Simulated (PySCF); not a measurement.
Gas-phase reaction: 2 NH₃ + 2 CH₃ → 2 HCN + 5 H₂

Energies from PySCF, thermal terms from the rigid-rotor harmonic-oscillator model, ideal gas at 1 bar. The comparison is the NASA 1993 polynomial table, which mixes measured and estimated data. † marks an energy on the PBE0/def2-TZVP geometry and frequencies. MP2 freezes the core. Open shells (unrestricted): CH₃ (multiplicity 2); the rest are closed-shell singlets. MP2 isn't extrapolated to the basis-set limit.

Levels: a) M06-2X/def2-TZVP†; b) MP2/def2-SVP†; c) HF/def2-TZVP†; d) LDA/def2-TZVP†.

Task: Order the levels by the distance of their ΔH°(298 K) from the table for this reaction, closest first.

Result: a (-18 kJ), b (-54 kJ), d (+86 kJ), c (+109 kJ)

The table gives 68 kJ. The order holds for this reaction alone, and for the 1993 entries, some of which have been revised since.
